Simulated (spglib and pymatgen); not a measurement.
# Ba5P9 in Fdd2

Space group Fdd2 (No. 43); a = 15.7844 Å, b = 19.1793 Å, c = 10.3848 Å, α = β = γ = 90.00°

```tsv
atom	site	symmetry	x	y	z
Ba	16b	1	0.0136	0.1826	0.1796
Ba	8a	..2	0.0000	0.0000	0.4118
Ba	16b	1	0.2660	0.1408	0.0252
P	16b	1	0.0380	0.3225	0.0025
P	16b	1	0.1130	0.0279	0.1398
P	16b	1	0.3550	0.0098	0.1528
P	8a	..2	0.0000	0.0000	0.0268
P	16b	1	0.0988	0.1766	0.4687
```

### Question
Do the factor-group analysis of the Γ-point phonons.

### Answer
Point group mm2, 28 atoms in the primitive cell, 84 modes. Γ = 20A1 + 20A2 + 22B1 + 22B2. Acoustic: A1 + B1 + B2. IR active: 19A1 + 21B1 + 21B2. Raman active: 19A1 + 20A2 + 21B1 + 21B2. Silent: none. (Labels as in phonopy's character tables, standard setting.)…

The structure is the DFT-relaxed one (GGA, GGA+U or r2SCAN) of Materials Project entry mp-567378. Worked out with spglib and pymatgen to 0.01 Å.
